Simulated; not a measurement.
**Knight shifts in Sn2Ru**

Wanted: spin susceptibility and spin part of the Knight shift of Sn2Ru, from the response to a Zeeman field.

Main program and level: unnamed code; DFT, PBE, plane-wave PAW, default files (PAW set soft_2), collinear spin, scalar-relativistic.

## Step 1: Starting point

Symmetry: I4/mcm, No. 140, tetragonal system. The conventional cell has a = 6.389 Å, b = 6.389 Å, c = 5.693 Å, α = 90.00°, β = 90.00°, γ = 90.00°. Nearest to Sn lie 4 Ru at 2.78 Å and 1 Sn at 2.98 Å. Nearest to Ru lie 8 Sn at 2.78 Å and 2 Ru at 2.85 Å. Farther neighbours are not listed.

Coordinates:

```cif
data_structure
_symmetry_space_group_name_H-M 'I4/mcm'
_symmetry_Int_Tables_number 140
_cell_length_a 6.3890
_cell_length_b 6.3890
_cell_length_c 5.6930
_cell_angle_alpha 90.000
_cell_angle_beta 90.000
_cell_angle_gamma 90.000
_cell_volume 232.38
loop_
_atom_site_label
_atom_site_type_symbol
_atom_site_symmetry_multiplicity
_atom_site_Wyckoff_symbol
_atom_site_fract_x
_atom_site_fract_y
_atom_site_fract_z
_atom_site_occupancy
Sn1 Sn 8 h 0.16500 0.33500 0.50000 1
Ru1 Ru 4 a 0.00000 0.00000 0.75000 1
```

The cell is an entry of the Crystallography Open Database; it need not be the form that is stable at ambient conditions.

## Step 2: The crystal in a Zeeman field

A field acting on the spins alone polarises the electrons at the Fermi level, and through exchange the cores. The spin density that this leaves at a nucleus gives the contact field (2μ₀/3) μB ρ_s, and its ratio to B is the isotropic contact shift K; the spin-dipolar anisotropy is not included. The field, 400 T, is far above laboratory fields so that the moment stands clear of numerical noise; it splits the spins by 46 meV, against a smearing of 100 meV. The net moment comes from states near the Fermi level, so the mesh must be dense.

Contents of input.yaml:

```yaml
crystal:
  lattice:
    - [-3.1945, 3.1945, 2.8465]
    - [3.1945, -3.1945, 2.8465]
    - [3.1945, 3.1945, -2.8465]
  atoms:
    - { symbol: Sn, position: [0.835, 0.665, 0.5] }
    - { symbol: Sn, position: [0.335, 0.835, 0.17] }
    - { symbol: Sn, position: [0.165, 0.335, 0.5] }
    - { symbol: Sn, position: [0.665, 0.165, 0.83] }
    - { symbol: Ru, position: [0.75, 0.75, 0.0] }
    - { symbol: Ru, position: [0.25, 0.25, 0.0] }
kpoints:
  mp_grid: { grid: [8, 8, 8] }
scf:
  lower_state_search: "off"
  occupations: { method: fermi_dirac, width: 0.1 }
  convergence: { dr2_threshold: 1.0e-10 }
hamiltonian:
  xc: pbe
output:
  efg: { contact_densities: true, quadrupole_moments_barn: { Ru: 0.079 } }
  forces: false
  dos: { de: 0.02 }
  write_density: true
  write_potential: true
  elf: true
  volumetric_format: npy
magnetization:
  spin_polarized: true
  magnetic_field: 400
```

Launch:

```console
$ dft run input.yaml --threads 4 --pin off --max-ram 8192MiB --backend cpu --events-out ev --progress --plain --runs-dir out
```

Numbers of over 12 decimals in the logs are rounded to 6 here.

The log of the run:

```text
[a pick of lines, long numbers rounded; other set-up, energy and force rows are left out]
Functional definition: PBE
Basis set: ecut = 420 eV, 2249 PW (Γ)
Symmetry: 16 space group operations
k-points: 59 of 512
SCF iter   1: F=—  HF=-35856.169274 eV  |F-HF|=—  |Δ(HF+E_count)|=         —  Δρ=3.71e-2 (↑3.52e-2 ↓3.71e-2)  dr2=7.51e0  dr2_m=1.58e-3  M=0.112 μB ∫|m|=0.112 μB  β_m=1.00  ethr=3.10e-3  ⟨swp⟩=6.9  Hψ=25311  notcnv=0  defer=31
preconditioner: auto → Kerker (q_TF=auto, 2.605 Å⁻¹)  [metal: Δε(μ)=0.007 eV  Ē_g=16.929 eV  σ=0.100 eV  W_gap=0.02  n_scr=34 (ndim 8)  ℏωp=29.2 eV  f_vac=0.000  D(μ)=4.83/eV (n_scr^D=42)]
SCF iter   2: F=—  HF=-35851.236664 eV  |F-HF|=—  |Δ(HF+E_count)|=    4.93e0  Δρ=5.90e-2 (↑3.34e-2 ↓5.90e-2)  dr2=1.73e0  dr2_m=2.09e0  M=5.286 μB ∫|m|=5.286 μB  ethr=3.10e-3  ⟨swp⟩=2.0  Hψ=9403  notcnv=0  defer=166
SCF iter   3: F=—  HF=-35854.520744 eV  |F-HF|=—  |Δ(HF+E_count)|=         —  Δρ=3.70e-2 (↑3.70e-2 ↓2.08e-2)  dr2=1.17e0  dr2_m=6.68e-1  M=1.668 μB ∫|m|=1.752 μB  β_m=0.30  ethr=1.97e-3  ⟨swp⟩=2.0  Hψ=7190  notcnv=0  defer=162
SCF iter   4: F=—  HF=-35854.607999 eV  |F-HF|=—  |Δ(HF+E_count)|=   8.73e-2  Δρ=2.54e-2 (↑2.54e-2 ↓2.07e-2)  dr2=4.10e-1  dr2_m=4.69e-1  M=1.349 μB ∫|m|=1.430 μB  β_m=0.30  ethr=1.33e-3  ⟨swp⟩=2.0  Hψ=7997  notcnv=0  defer=166
SCF iter   5: F=—  HF=-35854.719127 eV  |F-HF|=—  |Δ(HF+E_count)|=   1.11e-1  Δρ=1.87e-2 (↑1.87e-2 ↓1.84e-2)  dr2=2.74e-1  dr2_m=3.14e-1  M=1.125 μB ∫|m|=1.203 μB  β_m=0.30  ethr=4.66e-4  ⟨swp⟩=1.9  Hψ=6750  notcnv=0  defer=168
SCF iter   6: F=—  HF=-35854.765738 eV  |F-HF|=—  |Δ(HF+E_count)|=   4.66e-2  Δρ=1.42e-2 (↑1.42e-2 ↓1.18e-2)  dr2=1.93e-2  dr2_m=1.78e-1  M=1.002 μB ∫|m|=1.077 μB  β_m=0.30  ethr=3.11e-4  ⟨swp⟩=2.0  Hψ=9058  notcnv=0  defer=168
SCF iter   7: F=—  HF=-35854.817877 eV  |F-HF|=—  |Δ(HF+E_count)|=   5.21e-2  Δρ=1.11e-2 (↑1.08e-2 ↓1.11e-2)  dr2=3.15e-3  dr2_m=1.27e-1  M=0.855 μB ∫|m|=0.924 μB  β_m=0.30  ethr=2.19e-5  ⟨swp⟩=1.6  Hψ=7372  notcnv=0  defer=167
SCF iter   8: F=—  HF=-35854.853543 eV  |F-HF|=—  |Δ(HF+E_count)|=   3.57e-2  Δρ=9.19e-3 (↑9.19e-3 ↓8.63e-3)  dr2=1.27e-3  dr2_m=8.42e-2  M=0.754 μB ∫|m|=0.817 μB  β_m=0.30  ethr=3.58e-6  ⟨swp⟩=2.0  Hψ=11528  notcnv=0  defer=167
SCF iter   9: F=—  HF=-35854.876590 eV  |F-HF|=—  |Δ(HF+E_count)|=   2.30e-2  Δρ=7.88e-3 (↑7.14e-3 ↓7.88e-3)  dr2=1.73e-3  dr2_m=5.99e-2  M=0.658 μB ∫|m|=0.715 μB  β_m=0.30  ethr=1.44e-6  ⟨swp⟩=2.2  Hψ=11443  notcnv=0  defer=165
SCF iter  10: F=—  HF=-35854.892280 eV  |F-HF|=—  |Δ(HF+E_count)|=   1.57e-2  Δρ=6.52e-3 (↑6.04e-3 ↓6.52e-3)  dr2=8.78e-4  dr2_m=4.19e-2  M=0.584 μB ∫|m|=0.635 μB  β_m=0.44  ethr=1.44e-6  ⟨swp⟩=2.1  Hψ=8452  notcnv=0  defer=166
SCF iter  11: F=—  HF=-35854.923823 eV  |F-HF|=—  |Δ(HF+E_count)|=   3.15e-2  Δρ=2.78e-3 (↑2.27e-3 ↓2.78e-3)  dr2=8.30e-4  dr2_m=6.77e-3  M=0.329 μB ∫|m|=0.354 μB  β_m=0.69  ethr=9.98e-7  ⟨swp⟩=2.8  Hψ=12147  notcnv=0  defer=166
SCF iter  12: F=—  HF=-35854.929772 eV  |F-HF|=—  |Δ(HF+E_count)|=   5.95e-3  Δρ=6.38e-4 (↑6.38e-4 ↓2.59e-4)  dr2=5.96e-4  dr2_m=1.61e-4  M=0.166 μB ∫|m|=0.171 μB  β_m=0.76  ethr=9.43e-7  ⟨swp⟩=2.6  Hψ=12036  notcnv=0  defer=166
SCF iter  13: F=—  HF=-35854.929961 eV  |F-HF|=—  |Δ(HF+E_count)|=   1.89e-4  Δρ=1.99e-4 (↑1.62e-4 ↓1.99e-4)  dr2=3.83e-5  dr2_m=2.94e-5  M=0.157 μB ∫|m|=0.159 μB  β_m=0.88  ethr=6.78e-7  ⟨swp⟩=2.0  Hψ=9058  notcnv=0  defer=166
SCF iter  14: F=—  HF=-35854.930018 eV  |F-HF|=—  |Δ(HF+E_count)|=   5.70e-5  Δρ=4.95e-5 (↑3.02e-5 ↓4.95e-5)  dr2=4.75e-6  dr2_m=1.11e-6  M=0.155 μB ∫|m|=0.156 μB  β_m=0.92  ethr=4.35e-8  ⟨swp⟩=2.0  Hψ=11346  notcnv=0  defer=166
SCF iter  15: F=—  HF=-35854.930020 eV  |F-HF|=—  |Δ(HF+E_count)|=   2.65e-6  Δρ=1.23e-5 (↑1.23e-5 ↓1.06e-5)  dr2=7.83e-7  dr2_m=4.31e-8  M=0.155 μB ∫|m|=0.156 μB  β_m=0.96  ethr=5.39e-9  ⟨swp⟩=2.0  Hψ=8035  notcnv=0  defer=166
[...]
SCF iter  19: F=-35854.930020 eV  HF=-35854.930020 eV  |F-HF|=0.00e0  |Δ(HF+E_count)|=  7.28e-12  Δρ=4.25e-8 (↑2.87e-8 ↓4.25e-8)  dr2=6.53e-12  dr2_m=2.28e-13  M=0.155 μB ∫|m|=0.156 μB  ethr=1.00e-12  ⟨swp⟩=7.6  Hψ=16264  notcnv=0
SCF converged after 19 iterations
Magnetization: 0.1553 μB (44.0777 up, 43.9223 down)
Absolute magnetization: 0.1562 μB (∫|ρ↑−ρ↓|, with the PAW one-centre terms)
Per-site moments (μB) at R_I (Å): [(0.00337815, 1.145970), (0.00337815, 1.145970), (0.00337815, 1.145970), (0.00337815, 1.145970), (0.055900, 1.145970), (0.055900, 1.145970)]
Free energy (F): -35854.930020 eV
Fermi energy:    15.900504 eV
--- PAW observables at the nuclei: V_zz in 10²¹ V/m², potentials from the cell's mean, atoms counted from 1 ---
  atom   1  Sn V_zz =   -12.961644   η = 0.1294   by run symmetry: allowed
            electrostatic potential = -8180.268326 V   contact ρ = 1236365.112799 e/Å³   contact ρ_s (e/Å³): all electrons +0.268534, valence +0.266460
  atom   2  Sn V_zz =   -12.961644   η = 0.1294   by run symmetry: allowed
            electrostatic potential = -8180.268326 V   contact ρ = 1236365.112799 e/Å³   contact ρ_s (e/Å³): all electrons +0.268534, valence +0.266460
  atom   3  Sn V_zz =   -12.961644   η = 0.1294   by run symmetry: allowed
            electrostatic potential = -8180.268326 V   contact ρ = 1236365.112799 e/Å³   contact ρ_s (e/Å³): all electrons +0.268534, valence +0.266460
  atom   4  Sn V_zz =   -12.961644   η = 0.1294   by run symmetry: allowed
            electrostatic potential = -8180.268326 V   contact ρ = 1236365.112799 e/Å³   contact ρ_s (e/Å³): all electrons +0.268534, valence +0.266460
  atom   5  Ru V_zz =    -2.383255   η = 0.0000   by run symmetry: allowed   C_q = -4.5525 MHz
            electrostatic potential = -6799.825358 V   contact ρ = 719460.512572 e/Å³   contact ρ_s (e/Å³): all electrons -0.001552, valence +0.264198
  atom   6  Ru V_zz =    -2.383255   η = 0.0000   by run symmetry: allowed   C_q = -4.5525 MHz
            electrostatic potential = -6799.825358 V   contact ρ = 719460.512572 e/Å³   contact ρ_s (e/Å³): all electrons -0.001552, valence +0.264198
--- Band table (eV; the first three rows and the last of 118) ---
  k-point 0 ↑: bands = ["-56.1830", "-56.1537", "-26.4592", "-26.2240", "-26.2240", "-26.1894", "-26.1894", "-26.1326", "-5.5547", "-5.5171", "-5.4979", "-5.4949", "-5.4832", "-5.4832", "-5.4509", "-5.4447", "-5.4447", "-5.4030", "-5.4001", "-5.3751", "-5.3751", "-5.3661", "-5.3635", "-5.3324", "-5.3324", "-5.2997", "-5.2997", "-5.2845", "4.3098", "9.2154", "9.7457", "9.7457", "12.2846", "12.4002", "12.7708", "12.7708", "12.8862", "13.3774", "13.8552", "13.8552", "14.2809", "14.6919", "14.9122", "15.2156", "15.6188", "15.6188", "17.2970", "17.2970", "17.5738", "17.7934", "20.7130", "21.2830", "21.2830", "22.4836"]
  k-point 1 ↑: bands = ["-56.1830", "-56.1537", "-26.4593", "-26.2244", "-26.2239", "-26.1894", "-26.1894", "-26.1327", "-5.5586", "-5.5285", "-5.5038", "-5.4925", "-5.4832", "-5.4791", "-5.4457", "-5.4386", "-5.4330", "-5.4048", "-5.4007", "-5.3837", "-5.3796", "-5.3595", "-5.3553", "-5.3332", "-5.3330", "-5.3075", "-5.3010", "-5.2787", "4.4366", "9.0286", "9.5315", "9.8268", "11.8806", "12.6072", "12.7202", "12.7909", "12.9147", "13.2426", "13.6333", "13.8979", "13.9414", "14.8136", "15.3301", "15.5684", "15.5859", "15.9256", "17.2305", "17.6978", "17.8410", "18.0451", "20.6541", "20.7546", "20.7832", "22.5646"]
  k-point 2 ↑: bands = ["-56.1830", "-56.1537", "-26.4596", "-26.2254", "-26.2238", "-26.1894", "-26.1893", "-26.1328", "-5.5697", "-5.5359", "-5.5192", "-5.4799", "-5.4778", "-5.4743", "-5.4480", "-5.4333", "-5.4291", "-5.3996", "-5.3973", "-5.3873", "-5.3838", "-5.3521", "-5.3396", "-5.3379", "-5.3376", "-5.3193", "-5.2971", "-5.2736", "4.8133", "8.3580", "9.1222", "10.0538", "11.7236", "12.3773", "12.5113", "12.5905", "12.9689", "13.2605", "13.5399", "13.9931", "14.1297", "14.8360", "15.3016", "15.4517", "15.6099", "17.0824", "17.3208", "18.3872", "18.5542", "19.0674", "19.8457", "20.2460", "21.0584", "22.6197"]
  k-point 58 ↓: bands = ["-56.0965", "-56.0673", "-26.3672", "-26.1405", "-26.1405", "-26.1035", "-26.1035", "-26.0388", "-5.5216", "-5.5164", "-5.4920", "-5.4627", "-5.4039", "-5.4039", "-5.3946", "-5.3946", "-5.3653", "-5.3582", "-5.3582", "-5.3438", "-5.3063", "-5.2872", "-5.2784", "-5.2784", "-5.2652", "-5.2650", "-5.2593", "-5.2593", "7.7690", "7.9215", "7.9215", "8.5854", "10.1144", "10.1814", "11.9434", "11.9434", "13.0473", "13.3718", "13.9346", "14.7668", "15.2796", "15.4209", "15.4209", "15.7483", "17.6054", "17.8267", "19.0484", "19.0484", "19.7880", "19.7880", "20.3234", "22.1738", "22.1738", "22.5478"]
```

Wall time 49 s (4 threads of Intel Xeon at 2.50GHz (Skylake/Cascade Lake), shared host); peak memory 0.91 GiB; 2.7 min of CPU time.

The moment is 0.155 μB a cell, a spin susceptibility of 36.1 × 10⁻⁶ emu per mole of atoms. With 7.769 T for 1 e/Å³:

| site | nucleus | contact shift (ppm) | from valence states | rest (mostly cores) |
| --- | --- | --- | --- | --- |
| Sn | 119Sn | 5220 | 5180 | 40 |
| Ru | 99Ru | -30 | 5130 | -5160 |

The split depends on the files: semicore shells that they treat as valence count in the first part.

Spin density in the ab plane of the conventional cell at fractional z = 0.000, with atoms of Sn within 0.2 Å of it.

Values in units of 1e-3 e/Å³, 10 rows by 16 columns, each cell a mean:
```
 0.1  0.0 -0.1 -0.1  0.1  0.4  0.7  1.1  1.4  1.0  0.5  0.3  0.0 -0.2 -0.1  0.1
-0.2 -0.2  0.0  0.2  0.3  0.3  0.3  0.5  0.6  0.4  0.4  0.3  0.2  0.1  0.0 -0.1
 0.1  0.2  0.3  0.3  0.4  0.3  0.1  0.0 -0.1  0.0  0.2  0.3  0.4  0.3  0.1  0.1
 0.8  0.5  0.4  0.3  0.1  0.0 -0.1 -0.1 -0.1 -0.1  0.0  0.1  0.2  0.3  0.4  0.6
 1.5  1.1  0.6  0.3 -0.1 -0.2  0.0  0.1  0.1  0.1 -0.1 -0.1  0.1  0.4  0.9  1.3
 1.3  0.9  0.5  0.2  0.0 -0.1  0.0  0.1  0.1  0.0 -0.2 -0.2  0.2  0.4  0.7  1.3
 0.5  0.3  0.3  0.3  0.3  0.1 -0.1 -0.2 -0.1 -0.1  0.0  0.2  0.3  0.4  0.4  0.5
-0.1  0.0  0.2  0.4  0.3  0.3  0.2  0.1  0.1  0.1  0.2  0.4  0.4  0.2  0.1 -0.1
-0.1  0.0  0.0  0.1  0.3  0.4  0.4  0.7  0.8  0.5  0.3  0.2  0.2  0.0 -0.1 -0.2
 0.1  0.0 -0.2 -0.2  0.1  0.5  0.9  1.4  1.4  1.1  0.6  0.2 -0.1 -0.1  0.0  0.1
```
Columns run along a (6.4 Å), rows up along b (6.4 Å), edges of the conventional cell, whose origin can differ from the input's. Atoms in or near the plane, at fractional coordinates: Sn at (0.66, 0.84), Sn at (0.84, 0.34), Sn at (0.34, 0.16), Sn at (0.16, 0.66).

## Step 3: Is the response linear?

The shift is a ratio that holds only while the moment grows in step with the field, so the field is doubled.

input.yaml: that of step 2 with these lines changed.

```diff
@@ -23,9 +23,4 @@
   forces: false
-  dos: { de: 0.02 }
-  write_density: true
-  write_potential: true
-  elf: true
-  volumetric_format: npy
 magnetization:
   spin_polarized: true
-  magnetic_field: 400
+  magnetic_field: 800
```

The log of the run:

```text
[a pick of lines, long numbers rounded; other set-up, energy and force rows are left out]
[...]
Basis set: ecut = 420 eV, 2249 PW (Γ)
Symmetry: 16 space group operations
k-points: 59 of 512
[...]
SCF converged after 18 iterations
Magnetization: 0.3076 μB (44.1538 up, 43.8462 down)
Absolute magnetization: 0.3095 μB (∫|ρ↑−ρ↓|, with the PAW one-centre terms)
Per-site moments (μB) at R_I (Å): [(0.00670264, 1.145970), (0.00670264, 1.145970), (0.00670264, 1.145970), (0.00670264, 1.145970), (0.110700, 1.145970), (0.110700, 1.145970)]
Free energy (F): -35854.935389 eV
Fermi energy:    15.903375 eV
[...]
atom   1  Sn V_zz =   -12.966303   η = 0.1314   by run symmetry: allowed
[...]
atom   2  Sn V_zz =   -12.966303   η = 0.1314   by run symmetry: allowed
[...]
atom   3  Sn V_zz =   -12.966303   η = 0.1314   by run symmetry: allowed
[...]
atom   4  Sn V_zz =   -12.966303   η = 0.1314   by run symmetry: allowed
[...]
atom   5  Ru V_zz =    -2.305174   η = 0.0000   by run symmetry: allowed   C_q = -4.4034 MHz
[...]
atom   6  Ru V_zz =    -2.305174   η = 0.0000   by run symmetry: allowed   C_q = -4.4034 MHz
[...]
```

Run time: 42 s. Hardware: 4 threads; peak memory 0.84 GiB.

The moment goes from 0.155 to 0.308 μB, a factor of 1.98, and the shift of Sn from 5220 to 5180 ppm. The response is linear on all sites, to 3 % of the larger of shift and valence part or 3 ppm; the largest move is -33 ppm, on Sn.

## Step 4: Other settings

Each row names what differs in the settings from the first run, the PAW files staying the same unless named (PBE, default files (PAW set soft_2), mesh 8×8×8, fermi dirac smearing of 0.1 eV, cutoff 420 eV, 400 T). Shifts in ppm; times on 4 threads of Intel Xeon at 2.50GHz (Skylake/Cascade Lake), shared host.

```
               run  time  χ_s (10⁻⁶ emu/mol)    Sn    Ru
         first run  49 s                36.1  5220   -30
fermi dirac 0.2 eV  42 s                33.8  4500    27
    volume × 1.040  49 s                40.9  5880  -344
    volume × 0.960  44 s                32.1  4560   244
```

## Step 5: Summary of results

```json
{"119Sn contact shift": "5220 ppm", "99Ru contact shift": "-30 ppm", "spin susceptibility": "36.1 × 10⁻⁶ emu per mole of atoms"}
```

What this shows: The spin part of the Knight shift is 5220 ppm on Sn and -30 ppm on Ru in the first run. For its size, with shifts under 60 ppm counted as 60, Ru moves most with the settings. Widening the smearing to 0.2 eV changes the shift of Ru by +57 ppm. No row of the table has a finer mesh on this cell, so the value may still hold a sampling error. Over the rows of this table on the first cell the shift spans 4500 to 5220 ppm on Sn and -30 to 27 ppm on Ru. On Ru the runs differ even in sign. On Ru the cores give a negative part that nearly cancels the valence part, as is usual where d states carry the induced moment. 1 further run of this session (failed, refused or on trial settings) is not shown. The orbital shift is left out; on d- and f-block metals such as Ru it can be large. Spin-orbit coupling is missing.

[Logs are printed without paths, hosts, clocks, repeated set-up lines and the standing remarks that a program may print on its own settings, such as how far it seeks lower states.]

[Hosts, paths, dates, database ids (printed as entryN), source tags and the programs' standing remarks are cut or masked in the printed files.]
